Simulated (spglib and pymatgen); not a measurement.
Space group P4/nbm, origin choice 1 (No. 125); a = b = 5.924 Å, c = 7.513 Å, α = β = γ = 90.00°

| atom | site | symmetry | x | y | z |
|---|---|---|---|---|---|
| Y | 2c | -42m | 0.0000 | 0.5000 | 0.0000 |
| Ga | 4g | 4.. | 0.0000 | 0.0000 | 0.1613 |
| Ga | 8m | ..m | 0.1855 | 0.3145 | 0.3498 |

In the conventional cell, repeated periodically, the Ga atom at (0.1855, 0.3145, 0.3498) of the first cell is removed; no atom relaxes.

**Question.** What space group results, and how do the sites split?

**Answer.** Monoclinic, point group m (order 2, from 16), Pearson symbol mS26. Sites in one of the equivalent settings:

Space group Cm (No. 8); a = b = 8.3777 Å, c = 7.5135 Å, α = β = γ = 90.00°

| atom | site | symmetry | x | y | z |
|---|---|---|---|---|---|
| Y | 2a | m | 0.0000 | 0.0000 | 0.0000 |
| Y | 2a | m | 0.0000 | 0.5000 | 0.0000 |
| Ga | 4b | 1 | 0.2500 | 0.2500 | 0.1613 |
| Ga | 4b | 1 | 0.2500 | 0.2500 | 0.8387 |
| Ga | 4b | 1 | 0.0000 | 0.3145 | 0.3498 |
| Ga | 2a | m | 0.3145 | 0.5000 | 0.3498 |
| Ga | 2a | m | 0.1855 | 0.5000 | 0.6502 |
| Ga | 4b | 1 | 0.0000 | 0.1855 | 0.6502 |
| Ga | 2a | m | 0.3145 | 0.0000 | 0.6502 |

The structure is the DFT-relaxed one (GGA, GGA+U or r2SCAN) of Materials Project entry mp-30681. Worked out with spglib and pymatgen to 0.01 Å.
